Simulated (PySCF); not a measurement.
Gas-phase reaction: GeHCl + 2 HCl ⇌ GeCl₃ + 3 H

Method: PySCF energies plus ideal-gas RRHO corrections (1 bar). † marks an energy on the PBE0/def2-TZVP geometry and frequencies; other levels use their own. MP2 freezes the core. 6-31G* has spherical d functions here. Open shells (unrestricted): GeCl₃ (multiplicity 2), H (multiplicity 2); the rest are closed-shell singlets. B3LYP is the form with VWN-RPA correlation. Ge: all electrons, no relativistic terms. GeHCl, GeCl₃: computed as isolated molecules; such fragments, hydroxides, amides, oligomers or adducts are transient or little studied in the gas. MP2 isn't extrapolated to the basis-set limit; its ΔH°(298 K) is 464.3 kJ in def2-SVP and 485.2 kJ in def2-TZVPP. The harmonic model lacks anharmonicity and excited electronic states, which grow with temperature; levels with a mode under 35 cm⁻¹ are left out.

ΔH° and ΔS° at 298 K: B3LYP/6-31G* 533 kJ, 44 J/K; M06-2X/def2-TZVP† 493 kJ, 42 J/K; MP2/def2-SVP† 464 kJ, 42 J/K; PBE/def2-SVP 487 kJ, 45 J/K; ωB97X-V/def2-TZVP† 522 kJ, 42 J/K.

Q: With the heat capacities included, give log10 K (1 bar) at 500, 600, 1400, 1600, 1800 K from B3LYP/6-31G*, M06-2X/def2-TZVP†, MP2/def2-SVP†, PBE/def2-SVP, ωB97X-V/def2-TZVP†.

A: 
```tsv
T (K)	B3LYP/6-31G*	M06-2X/def2-TZVP†	MP2/def2-SVP†	PBE/def2-SVP	ωB97X-V/def2-TZVP†
500	-53.2	-49.0	-46.1	-48.3	-52.1
600	-43.7	-40.3	-37.8	-39.6	-42.8
1400	-16.2	-14.8	-13.7	-14.4	-15.9
1600	-13.5	-12.3	-11.4	-12.0	-13.3
1800	-11.4	-10.4	-9.6	-10.1	-11.2
```
